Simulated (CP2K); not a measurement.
Band structure of Ba₂Hg (P1, 3 atoms in the cell).

```xyz
3
Lattice="8.2418 0.0000 0.0000 6.0727 5.5722 0.0000 -7.1573 -2.7861 2.9898" Properties=species:S:1:pos:R:3 pbc="T T T"
Ba     5.2846     2.0769    -0.0022
Ba     9.0183     3.5300    -0.0007
Hg     0.0117    -0.0347     0.0029
```

Method of the run: CP2K with PBEsol, GPW, DZVP-MOLOPT-SR-GTH basis, GTH-PBE potentials (GTH_POTENTIALS).

Settings: CUTOFF = 500 Ry; REL_CUTOFF = 50 Ry; SMEAR/METHOD = FERMI_DIRAC; ELECTRONIC_TEMPERATURE = 1160.45 K; KPOINTS/SCHEME = MONKHORST-PACK 4 4 6; GAMMA_CENTERED = T; XC_FUNCTIONAL = PBE:PBESOL; Ba/BASIS_SET = DZVP-MOLOPT-SR-GTH-q10; Ba/POTENTIAL = GTH-PBE-q10; Hg/BASIS_SET = DZVP-MOLOPT-SR-GTH-q12; Hg/POTENTIAL = GTH-PBE-q12; METHOD = GPW; EPS_DEFAULT = 1e-10; EXTRAPOLATION = USE_GUESS.

The starting cell comes from a database of computed structures (which also holds hypothetical and non-ambient phases and stackings), without a prior relaxation at this level. Its atoms were displaced at random from the sites of space group no. 139. Spin-orbit coupling is off. Values carry the incompleteness of an atom-centred basis. The potentials were made for another functional than the one used.

Levels in eV from the Fermi level, bands 13 to 18:
| point | 13 | 14 | 15 | 16 | 17 | 18 |
|---|---|---|---|---|---|---|
| Γ | -6.91 | -5.51 | -1.42 | -0.70 | 1.06 | 1.14 |
| X | -6.72 | -4.07 | -0.97 | -0.89 | -0.61 | 0.88 |
| Y | -6.73 | -4.08 | -0.94 | -0.86 | -0.63 | 0.84 |
| S | -6.82 | -4.43 | -1.32 | -0.26 | 0.62 | 1.16 |
| Z | -6.91 | -5.35 | -2.29 | 0.43 | 0.73 | 1.20 |
| S1 | -6.82 | -4.43 | -1.32 | -0.26 | 0.62 | 1.16 |
| N | -6.82 | -4.40 | -1.45 | -0.10 | 0.65 | 1.14 |
| P | -6.72 | -4.07 | -0.92 | -0.82 | -0.82 | 1.35 |
| Y1 | -6.73 | -4.08 | -0.94 | -0.86 | -0.63 | 0.84 |

Bands cross the Fermi level along this path, so the cell is metallic at this level.

Higher empty bands are left out: an atom-centred basis made for the valence describes them poorly.
